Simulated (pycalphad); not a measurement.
Source of the numbers: pycalphad with the COST 507 light-alloy database (1999); pressure 1 atm. The data set is of 1999 and partly superseded. Amounts are mole fractions of atoms.

Alloy Zn-28.35Sn (at.%). At 630 K the liquid holds 37.5 and the hcp (Zn) solid 0.208 at.% Sn; the final invariant liquid holds 86.5 at.%.

Use the Scheil equation x_L = x₀ f_L^(k−1) with a constant partition coefficient to estimate the liquid left at the invariant point, and compare with a stepwise Scheil-Gulliver run on the full database.

k = 0.0055, so f_L = (86.5/28.35)^(1/(k − 1)) ≈ 0.33. The stepwise run (steps of 2 K), in which k changes along the path, leaves 0.33 at 472 K.
